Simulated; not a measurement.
**1T-HgClI monolayer in a perpendicular field**

Wanted: the out-of-plane response of the 1T-HgClI monolayer. A positive field points along +c.

Calculated with an electronic-structure code; plane-wave DFT, PBE-D3(BJ), built-in PAW (set soft_1); PAW set soft_1.

## 1. The starting structure

The cell holds 3 atoms: 1 I, 1 Hg and 1 Cl. Its edges and angles: a = 3.451 Å, b = 3.451 Å, c = 36.806 Å, α = 90.0°, β = 90.0°, γ = 120.0°. Vacuum lies along c.

## 2. Relaxing the slab

The starting cell is a guess, so the in-plane lattice and the atoms are relaxed first, with the slab cut off from its images along the normal.

input.yaml

```yaml
crystal:
  lattice:
    - [3.450814, 0.0, 0.0]
    - [-1.725407, 2.9884925877, 0.0]
    - [0.0, 0.0, 36.8056101201]
  atoms:
    - { symbol: I, position: [0.6666666667, 0.3333333333, 0.4605276192] }
    - { symbol: Hg, position: [0.0, 0.0, 0.5085768318] }
    - { symbol: Cl, position: [0.3333333333, 0.6666666667, 0.5394723808] }
  periodic: [true, true, false]
kpoints:
  mp_grid: { grid: [12, 12, 1] }
hamiltonian:
  xc: pbe
  dispersion: d3bj
  pseudopotentials: { kind: paw, paw: { folder: soft_1 } }
scf:
  occupations: { method: fermi_dirac, width: 0.05 }
  convergence: { dr2_threshold: 1.0e-09 }
relax:
  f_tol: 0.004
  max_steps: 90
  cell: {}
output:
  write_potential: true
  write_density: true
  volumetric_format: npy
```

Command:

```bash
$ dft run input.yaml --threads 2 --pin off --max-ram 3072MiB --backend cpu --events-out ev --progress --plain --runs-dir out
```

Numbers of over 12 decimals in the logs are rounded to 6 here.

Log:

```text
Warning: relax.cell: scf.convergence.dr2_threshold = 1e-9 eV is looser than the 1.80120926909e-10 eV advised for a relaxation that steers and ends on the stress (1e-10 eV for each atom of the cell: 3, times the square of relax.cell.stress_2d_tol = 0.05 N/m over 12.9 Å (the atoms' height at the walk's start and 5 Å past either face), 3.874e-2 GPa, over a crystal's default 0.05). What an SCF threshold leaves in a stress goes as its square root, and in the free energy as the threshold itself, and one threshold admits the most on a small cell: [figures from the program's tests cut] Set scf.convergence.dr2_threshold to 1.80120926909e-10 eV or tighter. [rest of the remark cut]
Engine: dft, aarch64-unknown-linux-gnu
Pseudopotentials: kind: paw
Pseudopotential: I, paw, valence charge 17, recommended cutoff 420 eV (normal), soft_1/I.paw
Pseudopotential: Hg, paw, valence charge 20, recommended cutoff 420 eV (normal), soft_1/Hg.paw
Pseudopotential: Cl, paw, valence charge 7, recommended cutoff 420 eV (normal), soft_1/Cl.paw
Functional definition: PBE
  parameter kappa = 0.804
  parameter beta = 0.066725
  exchange = pbe_x(kappa = kappa, mu = beta*pi^2/3)
  correlation = pbe_c(beta = beta)
Crystal: 3 atoms, lattice volume = 379.566 Å³
Basis set: ecut = 420 eV, 7383 PW (Γ), exchange–correlation on 48×48×500 points (8 copies of the dense FFT grid, shifted against one another)
Bands: 27, of which v1, the nominal top of the filled ones, is band 22 counted from 1 (21 counted from 0)
Symmetry: 6 space group operations
Space group: P3m1 (ITA 156), of the structure as read, at distance tolerance 7.2e-5 Å
k-points: 19 of 144 (time reversal used)
Non-local potential: I, projectors of the file, l = 0: 2, l = 1: 2, l = 2: 2, l = 3: 1
Non-local potential: Hg, projectors of the file, l = 0: 3, l = 1: 2, l = 2: 2, l = 3: 1
Non-local potential: Cl, projectors of the file, l = 0: 2, l = 1: 2, l = 2: 1
PAW form: soft (Blöchl's): semilocal exchange-correlation on the pseudo side does not see the compensation charge
PAW one-centre angular grid: I, 590 points (default); XC on 64 Gauss nodes
PAW one-centre angular grid: Hg, 590 points (default); XC on 64 Gauss nodes
PAW one-centre angular grid: Cl, 110 points (default); XC on 64 Gauss nodes
Initial density: superposition of atomic densities (neutral atoms: chi_scale 0, normalization atom)
Initial wavefunctions: pseudopotential atomic-orbital guess
Functional: x = pbe(κ = 0.804, μ = 0.219515), c = pbe(β = 0.066725)
SCF iter   1: F=—  HF=-22406.514292 eV  |F-HF|=—  |Δ(HF+E_count)|=         —  Δρ=1.49e-2  dr2=2.30e0  ethr=3.10e-3  ⟨swp⟩=20.2  Hψ=4961  notcnv=0
preconditioner: auto → Resta (q_TF=auto, 1.905 Å⁻¹)  ε∞=1.6  [insulator: Δε(μ)=1.326 eV  Ē_g=12.209 eV  σ=0.050 eV  W_gap=1.00  n_scr=22 (ndim 8)  ℏωp=9.7 eV  f_vac=0.814  D(μ)=0.00/eV (n_scr^D=0)  ε∞_Penn≈1.6  vacuum switching on, ρ_ref=1.1e-2 e/Å³]
SCF iter   2: F=—  HF=-22406.079348 eV  |F-HF|=—  |Δ(HF+E_count)|=   4.35e-1  Δρ=7.79e-3  dr2=1.26e0  ethr=3.10e-3  ⟨swp⟩=6.4  Hψ=1535  notcnv=0  defer=13
preconditioner: auto → LDOS  [insulator: Δε(μ)=0.272 eV  Ē_g=12.609 eV  σ=0.050 eV  W_gap=0.87  n_scr=22 (ndim 8)  ℏωp=9.7 eV  f_vac=0.815  D(μ)=0.09/eV (n_scr^D=2)  ε∞_Penn≈1.6  β→1.0]
SCF iter   3: F=—  HF=-22405.941116 eV  |F-HF|=—  |Δ(HF+E_count)|=   1.38e-1  Δρ=4.00e-3  dr2=3.53e-1  ethr=2.86e-3  ⟨swp⟩=5.9  Hψ=1267  notcnv=0  defer=6
SCF iter   4: F=—  HF=-22405.888437 eV  |F-HF|=—  |Δ(HF+E_count)|=   5.27e-2  Δρ=1.35e-3  dr2=1.70e-2  ethr=8.03e-4  ⟨swp⟩=5.5  Hψ=1352  notcnv=0  defer=8
SCF iter   5: F=—  HF=-22405.888903 eV  |F-HF|=—  |Δ(HF+E_count)|=   4.66e-4  Δρ=6.54e-4  dr2=2.91e-3  ethr=3.86e-5  ⟨swp⟩=4.2  Hψ=1334  notcnv=0  defer=8
SCF iter   6: F=—  HF=-22405.888334 eV  |F-HF|=—  |Δ(HF+E_count)|=   5.69e-4  Δρ=3.01e-4  dr2=2.24e-4  ethr=6.60e-6  ⟨swp⟩=3.9  Hψ=1164  notcnv=0  defer=8
SCF iter   7: F=—  HF=-22405.888336 eV  |F-HF|=—  |Δ(HF+E_count)|=   2.04e-6  Δρ=7.08e-5  dr2=3.79e-5  ethr=5.08e-7  ⟨swp⟩=3.2  Hψ=1124  notcnv=0  defer=8
SCF iter   8: F=—  HF=-22405.888293 eV  |F-HF|=—  |Δ(HF+E_count)|=   4.33e-5  Δρ=2.15e-5  dr2=1.46e-6  ethr=8.62e-8  ⟨swp⟩=3.1  Hψ=971  notcnv=0  defer=8
SCF iter   9: F=—  HF=-22405.888158 eV  |F-HF|=—  |Δ(HF+E_count)|=   1.35e-4  Δρ=4.05e-6  dr2=4.70e-8  ethr=3.33e-9  ⟨swp⟩=3.9  Hψ=1196  notcnv=0  defer=8
SCF iter  10: F=—  HF=-22405.888158 eV  |F-HF|=—  |Δ(HF+E_count)|=   6.62e-8  Δρ=1.51e-6  dr2=6.56e-9  ethr=1.07e-10  ⟨swp⟩=4.0  Hψ=1277  notcnv=0  defer=8
SCF iter  11: F=-22405.888158 eV  HF=-22405.888158 eV  |F-HF|=1.35e-10  |Δ(HF+E_count)|=   3.69e-9  Δρ=2.69e-7  dr2=3.71e-10  ethr=2.27e-12  ⟨swp⟩=14.6  Hψ=4403  notcnv=0
SCF 1 converged in 11 iterations: F = -22405.888158 eV  dr2 = 3.71e-10
  greatest PAW one-centre occupation: 1.000 electrons in one spin orbital (limit 2), on the Hg atom at site 1 (counted from 0), in its partial waves of l = 0
relax step   1: F+E_penalty+E_count = -22405.88815788 eV  Δ(F+E_penalty+E_count) = +0.000e0 eV  max|allowed force component| = 6.570e0 eV/Å  Δτ_max = 0.0000 Å  P = +34.215 N/m  Ω = 379.566 Å³  fix = [c, alpha, beta]  reactions: c +0.000 N/m  (11 SCF iters, accepted)
Crystal: 3 atoms, lattice volume = 391.579 Å³
Basis set: ecut = 420 eV, 7617 PW (Γ), exchange–correlation on 48×48×500 points (8 copies of the dense FFT grid, shifted against one another)
Initial density: handed on by an earlier stage of this run
Initial wavefunctions: those handed on with the density
iter 1 solved again at ethr=1.11e-4 eV; its pass at ethr=3.10e-3 eV (dr2=4.88e-2 eV) is discarded
SCF iter   1: F=—  HF=-22407.962693 eV  |F-HF|=—  |Δ(HF+E_count)|=         —  Δρ=3.59e-3  dr2=4.82e-2  ethr=1.11e-4  ⟨swp⟩=3.4  Hψ=4862  notcnv=0
preconditioner: auto → LDOS  [insulator: Δε(μ)=0.159 eV  Ē_g=11.889 eV  σ=0.050 eV  W_gap=0.66  n_scr=22 (ndim 8)  ℏωp=9.6 eV  f_vac=0.806  D(μ)=0.23/eV (n_scr^D=2)  ε∞_Penn≈1.6  β→1.0]
SCF iter   2: F=—  HF=-22407.971166 eV  |F-HF|=—  |Δ(HF+E_count)|=   8.47e-3  Δρ=2.67e-3  dr2=6.31e-2  ethr=1.10e-4  ⟨swp⟩=5.8  Hψ=1627  notcnv=0  defer=2
SCF iter   3: F=—  HF=-22407.952829 eV  |F-HF|=—  |Δ(HF+E_count)|=   1.83e-2  Δρ=5.51e-4  dr2=3.72e-3  ethr=1.10e-4  ⟨swp⟩=4.5  Hψ=1500  notcnv=0  defer=4
SCF iter   4: F=—  HF=-22407.952165 eV  |F-HF|=—  |Δ(HF+E_count)|=   6.64e-4  Δρ=2.02e-4  dr2=3.24e-4  ethr=8.46e-6  ⟨swp⟩=3.7  Hψ=1260  notcnv=0  defer=3
SCF iter   5: F=—  HF=-22407.952150 eV  |F-HF|=—  |Δ(HF+E_count)|=   1.51e-5  Δρ=5.49e-5  dr2=2.41e-5  ethr=7.37e-7  ⟨swp⟩=3.4  Hψ=1027  notcnv=0  defer=3
[...]
relax step  10: F+E_penalty+E_count = -22409.80811308 eV  Δ(F+E_penalty+E_count) = -3.729e-2 eV  max|allowed force component| = 2.441e-3 eV/Å  Δτ_max = 0.0000 Å  P = +0.714 N/m  Ω = 524.307 Å³  fix = [c, alpha, beta]  reactions: c +0.000 N/m  stress off target by 7.14e-1 N/m on what of the cell is left free  SCF on the basis re-selected at this cell (its energy is not comparable with the rows above)  (9 SCF iters)
relax step  11: F+E_penalty+E_count = -22409.81853423 eV  Δ(F+E_penalty+E_count) = -1.042e-2 eV  max|allowed force component| = 7.022e-3 eV/Å  Δτ_max = 0.0269 Å  P = +0.271 N/m  Ω = 537.250 Å³  energy of the carried Pulay correction = -3.154e-4 eV  fix = [c, alpha, beta]  reactions: c +0.000 N/m  (8 SCF iters, accepted)
relax step  12: F+E_penalty+E_count = -22409.81991793 eV  Δ(F+E_penalty+E_count) = -1.384e-3 eV  max|allowed force component| = 3.713e-3 eV/Å  Δτ_max = 0.0223 Å  P = -0.103 N/m  Ω = 548.864 Å³  energy of the carried Pulay correction = -5.879e-4 eV  fix = [c, alpha, beta]  reactions: c -0.000 N/m  (8 SCF iters, accepted)
relax step  13: F+E_penalty+E_count = -22409.82022338 eV  Δ(F+E_penalty+E_count) = -3.054e-4 eV  max|allowed force component| = 5.284e-4 eV/Å  Δτ_max = 0.0041 Å  P = -0.017 N/m  Ω = 546.320 Å³  energy of the carried Pulay correction = -5.290e-4 eV  fix = [c, alpha, beta]  reactions: c -0.000 N/m  (7 SCF iters, accepted)
iter 1 solved again at ethr=2.56e-6 eV; its pass at ethr=3.10e-3 eV (dr2=1.13e-3 eV) is discarded
SCF iter   1: F=—  HF=-22409.816849 eV  |F-HF|=—  |Δ(HF+E_count)|=         —  Δρ=9.63e-5  dr2=1.73e-6  ethr=2.56e-6  ⟨swp⟩=4.5  Hψ=5974  notcnv=0
eigensolver tolerance schedule: the retry pair's looser diagonalisation over-reported the residual by 648.92 of it (diagonalisation noise at 1.16 of the residual, at the tolerance the schedule requests for it); recorded, not acted on — ethr = c·dr2/N_el stays at c = 1.0e-1
preconditioner: auto → Resta (q_TF=auto, 1.793 Å⁻¹)  ε∞=1.6  [insulator: Δε(μ)=1.589 eV  Ē_g=10.751 eV  σ=0.050 eV  W_gap=1.00  n_scr=50 (ndim 8)  ℏωp=8.1 eV  f_vac=0.813  D(μ)=0.00/eV (n_scr^D=0)  ε∞_Penn≈1.6  vacuum switching on, ρ_ref=8.4e-3 e/Å³]
SCF iter   2: F=—  HF=-22409.819381 eV  |F-HF|=—  |Δ(HF+E_count)|=   2.53e-3  Δρ=4.80e-5  dr2=4.25e-7  ethr=3.94e-9  ⟨swp⟩=4.3  Hψ=1514  notcnv=0
SCF iter   3: F=—  HF=-22409.820633 eV  |F-HF|=—  |Δ(HF+E_count)|=   1.25e-3  Δρ=8.97e-6  dr2=1.07e-7  ethr=9.67e-10  ⟨swp⟩=3.9  Hψ=1028  notcnv=0  defer=1
SCF iter   4: F=—  HF=-22409.820724 eV  |F-HF|=—  |Δ(HF+E_count)|=   9.06e-5  Δρ=1.78e-6  dr2=3.44e-9  ethr=2.43e-10  ⟨swp⟩=3.5  Hψ=1221  notcnv=0
iter 5 met the thresholds in force, and the SCF goes on: an eigenvalue changes by 29.79 meV, over its tolerance of 1.15 meV (output.eigenvalues, Limitations)
SCF iter   5: F=-22409.820734 eV  HF=-22409.820733 eV  |F-HF|=7.70e-7  |Δ(HF+E_count)|=   8.98e-6  Δρ=3.70e-7  dr2=5.27e-10  ethr=2.27e-12  ⟨swp⟩=26.7  Hψ=5033  notcnv=0
iter 6 met the thresholds in force, and the SCF goes on: an eigenvalue changes by 13.14 meV, over its tolerance of 1.15 meV (output.eigenvalues, Limitations)
SCF iter   6: F=-22409.820734 eV  HF=-22409.820733 eV  |F-HF|=1.25e-7  |Δ(HF+E_count)|=   6.45e-7  Δρ=1.54e-7  dr2=7.84e-10  ethr=1.20e-12  ⟨swp⟩=11.1  Hψ=3415  notcnv=0
Mixer restart at iter 6: flushing history
SCF iter   7: F=-22409.820734 eV  HF=-22409.820734 eV  |F-HF|=2.55e-8  |Δ(HF+E_count)|=   1.29e-7  Δρ=6.50e-7  dr2=2.63e-8  ethr=1.20e-12  ⟨swp⟩=3.8  Hψ=1180  notcnv=0  κ⁻¹=1.0e0(r=1)
SCF iter   8: F=-22409.820734 eV  HF=-22409.820734 eV  |F-HF|=5.46e-11  |Δ(HF+E_count)|=   3.66e-9  Δρ=1.40e-8  dr2=2.81e-12  ethr=1.20e-12  ⟨swp⟩=11.2  Hψ=3949  notcnv=0
SCF 14 converged in 8 iterations: F = -22409.820734 eV  dr2 = 2.81e-12
relax step  14: F+E_penalty+E_count = -22409.82073355 eV  Δ(F+E_penalty+E_count) = -5.102e-4 eV  max|allowed force component| = 4.905e-4 eV/Å  Δτ_max = 0.0000 Å  P = -0.019 N/m  Ω = 546.320 Å³  fix = [c, alpha, beta]  reactions: c -0.000 N/m  stress off target by 1.90e-2 N/m on what of the cell is left free  SCF on the basis re-selected at this cell (its energy is not comparable with the rows above)  (8 SCF iters)
basis re-selected at this cell: Δ(F+E_penalty+E_count) = -5.102e-4 eV, ΔP = -0.002 N/m vs the last step (what re-selecting the basis moved, of the pressure what is left beyond the Pulay correction that the steps carried, after the strain that the cell walked since its last selection, with what the two solves' SCF thresholds leave and, on support functions, any second-order correction that the steps lacked; it is no m [...]
WARN: The output density's exchange-correlation potential varies sharply where the density is thin. Do not read a vacuum level from v_tot or v_xc, or from such a field of the output density. On a cell that repeats whose density bears no net charge and no dipole along the vacuum's axis use v_es (v_loc + v_h of the components); under efield.dipole_correction with no amplitude use v_es + v_field, which holds any externa [...]
SCF converged after 8 iterations
an eigenvalue changed by more than its tolerance at an iteration that met the thresholds in force, so the SCF went on 2 times, its first undamped step at iteration 6: the last check found none over its tolerance
Free energy (F): -22409.820734 eV
Harris-Foulkes:  -22409.820734 eV  (|F-HF|=5.46e-11)
Internal energy: -22409.820734 eV  (E = F + TS)
E sigma→0 (E₀):  -22409.820734 eV
Entropy (-TS):   -0.000000 eV (-0.000 meV/atom)
Fermi energy:    -5.544134 eV
--- Per-component energies (eV) ---
  E_band       = -1454.974467
  E_kinetic    = 884.982669
  E_local      = -96868.376319  (includes V_loc(G=0)·N_el)
  E_nonlocal   = 229.985551
  E_hartree    = 47778.712506
  E_xc         = -423.941044
  E_vxc        = -474.674485  (∫ρ·V_xc dr)
  E_paw        = -15399.046189  (= ΣΔE_a)
  E_vpaw       = -784.314868  (= ΣTr[D̂ρ^β])
  E_aug_tail   = -0.001896  (compensation charges beyond the density's cutoff)
  E_ewald      = 41388.493825
  E_disp       = -0.629836  (pairwise vdW)
  E_smearing   = -0.000000  (= −TS)
  E_closure    = -0.000000  (closes the sum)
  Σ components = -22409.820734   (vs F -22409.820734, Δ=0.00e0)
--- Forces (eV/Å), atoms counted from 1 ---
  atom   1  I      0.00000000    -0.00000000    -0.00049058
  atom   2  Hg     0.00000000    -0.00000000     0.00013647
  atom   3  Cl    -0.00000000     0.00000000     0.00035385
  max |Σ_I F_I| component: 2.62e-7 eV/Å
--- 2D stress c σ (N/m, compression-positive) ---
       -0.018961       0.000000       0.000000
        0.000000      -0.018961       0.000000
        0.000000       0.000000      -0.000000
  P = ½ c Tr σ = -0.0190 N/m
--- Band table (eV; the first three rows and the last of 19) ---
  k-point 0: bands = [... 18 lower, -7.9281, -7.8622, -6.3394, -6.3394, -4.7498, -1.6792, -0.7414, -0.0660, ... 1 higher]
  k-point 1: bands = [... 18 lower, -7.9607, -7.8294, -6.6114, -6.3822, -4.5914, -1.4195, -0.7215, -0.0331, ... 1 higher]
  k-point 2: bands = [... 18 lower, -8.0576, -7.7657, -7.1590, -6.4849, -4.3257, -1.0970, -0.6224, 0.0646, ... 1 higher]
  k-point 18: bands = [... 18 lower, -8.9083, -8.8025, -7.5110, -7.0028, -4.2600, -0.2869, 0.3795, 1.0705, ... 1 higher]
  the weakly bound empty levels are not read free of the cell's end (no_gap_told)
--- Relaxed structure (12 steps of the walk, 12 accepted, 2 SCFs on fresh bases) ---
  F+E_penalty+E_count = -22409.82073355 eV   max|allowed force component| = 4.905e-4 eV/Å   (the final SCF, on the basis selected at the relaxed cell)
  cell:  # Å, volume = 546.3199 Å³
    - [4.140008, 0, 0]
    - [-2.070004, 3.585352, 0]
    - [0, 0, 36.8056101201]
  atoms:
    - { symbol: I, position: [0.666667, 0.333333, 0.457583] }
    - { symbol: Hg, position: [-1.6195453689579714e-18, 0, 0.506525] }
    - { symbol: Cl, position: [0.333333, 0.666667, 0.544468] }
```

Run time: 2.3 min. Hardware: 2 threads of Arm Neoverse V2, shared host; peak memory 0.77 GiB; 4.5 min of CPU time.

Relaxation path:

| step | energy less that of the first step (eV) | largest force component (eV/Å) | volume (Å³) |
| --- | --- | --- | --- |
| 1 | 0.0000 | 6.5700 | 379.57 |
| 2 | -2.0639 | 3.6123 | 391.58 |
| 3 | -3.2838 | 1.3395 | 430.46 |
| 4 | -3.7246 | 0.4466 | 470.73 |
| 5 | -3.8751 | 0.1117 | 512.82 |
| 6 | -3.8824 | 0.0537 | 524.59 |
| 7 | -3.8826 | 0.0337 | 524.59 |
| 8 | -3.8827 | 0.0070 | 524.40 |
| 9 | -3.8827 | 0.0013 | 524.31 |
| 10* | -3.9200 | 0.0024 | 524.31 |
| 11 | -3.9304 | 0.0070 | 537.25 |
| 12 | -3.9318 | 0.0037 | 548.86 |
| 13 | -3.9321 | 0.0005 | 546.32 |
| 14* | -3.9326 | 0.0005 | 546.32 |

Relaxation steps marked * repeat the geometry before them on a plane-wave basis chosen anew for their cell, so energy and pressure can jump there.

The run keeps the 6 symmetry operations that it works with, so distortions that break them were not tested.

| cell as run | before | after | change |
| --- | --- | --- | --- |
| a (Å) | 3.451 | 4.140 | +20.0 % |
| b (Å) | 3.451 | 4.140 | +20.0 % |

The atoms that moved most (Å, along periodic axes as changes of fractional coordinates times the final cell, across vacuum about the mean position):

| atom | dx | dy | dz | length |
| --- | --- | --- | --- | --- |
| Cl3 | 0.000 | 0.000 | 0.184 | 0.184 |
| I1 | 0.000 | 0.000 | -0.108 | 0.108 |
| Hg2 | 0.000 | 0.000 | -0.076 | 0.076 |

The relaxed structure:

```xyz
3
Lattice="4.1400 0.0000 0.0000 -2.0700 3.5854 0.0000 0.0000 0.0000 36.8056" Properties=species:S:1:pos:R:3
I     2.0700    1.1951   16.8416
Hg    0.0000    0.0000   18.6430
Cl    0.0000    2.3902   20.0395
```

The lattice constant a goes from 3.451 to 4.140 Å.

[end of part 1 of 2]

[Logs are printed without paths, hosts, clocks, repeated set-up lines and the standing remarks that a program may print on its own settings, such as how far it seeks lower states.]

[Hosts, paths, dates, database ids (printed as entryN), source tags and the programs' standing remarks are cut or masked in the printed files.]

[Maps of the electrostatic potential energy from the program leave out the sawtooth potential of an applied field or a dipole correction, so their vacuum need not be flat; planar profiles and work functions include it.]
